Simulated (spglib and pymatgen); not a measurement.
```
CELL_PARAMETERS angstrom
     10.01668    -3.46665     0.00000
     10.01668     3.46665     0.00000
      0.00000     0.00000    13.41283
ATOMIC_POSITIONS crystal
  Ba 0.33170 0.66830 0.84679
  Ba 0.66830 0.33170 0.15321
  Ba 0.16830 0.83170 0.34679
  Ba 0.83170 0.16830 0.65321
  Ba 0.01166 0.63648 0.63005
  Ba 0.98834 0.36352 0.36995
  Ba 0.48834 0.86352 0.13005
  Ba 0.51166 0.13648 0.86995
  Ba 0.63648 0.01166 0.36995
  Ba 0.36352 0.98834 0.63005
  Ba 0.86352 0.48834 0.86995
  Ba 0.13648 0.51166 0.13005
  Al 0.41736 0.41736 0.50000
  Al 0.58264 0.58264 0.50000
  Al 0.08264 0.08264 0.00000
  Al 0.91736 0.91736 0.00000
  As 0.29863 0.70137 0.59528
  As 0.70137 0.29863 0.40472
  As 0.20137 0.79863 0.09528
  As 0.79863 0.20137 0.90472
  As 0.84659 0.46553 0.61721
  As 0.15341 0.53447 0.38279
  As 0.65341 0.03447 0.11721
  As 0.34659 0.96553 0.88279
  As 0.46553 0.84659 0.38279
  As 0.53447 0.15341 0.61721
  As 0.03447 0.65341 0.88279
  As 0.96553 0.34659 0.11721
```

Problem. Give it as an XYZ file.

Solution. 
```xyz
28
Lattice="10.0167 -3.4667 0.0000 10.0167 3.4667 0.0000 0.0000 0.0000 13.4128" Properties=species:S:1:pos:R:3 pbc="T T T"
Ba    10.0167     1.1669    11.3579
Ba    10.0167    -1.1669     2.0550
Ba    10.0167     2.2998     4.6514
Ba    10.0167    -2.2998     8.7614
Ba     6.4922     2.1660     8.4508
Ba    13.5411    -2.1660     4.9621
Ba    13.5411     1.3006     1.7443
Ba     6.4922    -1.3006    11.6685
Ba     6.4922    -2.1660     4.9621
Ba    13.5411     2.1660     8.4508
Ba    13.5411    -1.3006    11.6685
Ba     6.4922     1.3006     1.7443
Al     8.3611     0.0000     6.7064
Al    11.6722     0.0000     6.7064
Al     1.6556     0.0000     0.0000
Al    18.3778     0.0000     0.0000
As    10.0167     1.3962     7.9844
As    10.0167    -1.3962     5.4284
As    10.0167     2.0705     1.2780
As    10.0167    -2.0705    12.1349
As    13.1431    -1.3210     8.2785
As     6.8903     1.3210     5.1343
As     6.8903    -2.1457     1.5721
As    13.1431     2.1457    11.8407
As    13.1431     1.3210     5.1343
As     6.8903    -1.3210     8.2785
As     6.8903     2.1457    11.8407
As    13.1431    -2.1457     1.5721
```

Coordinates from mp-1192376 of the Materials Project (computed, not measured). Worked out with spglib and pymatgen to 0.01 Å.
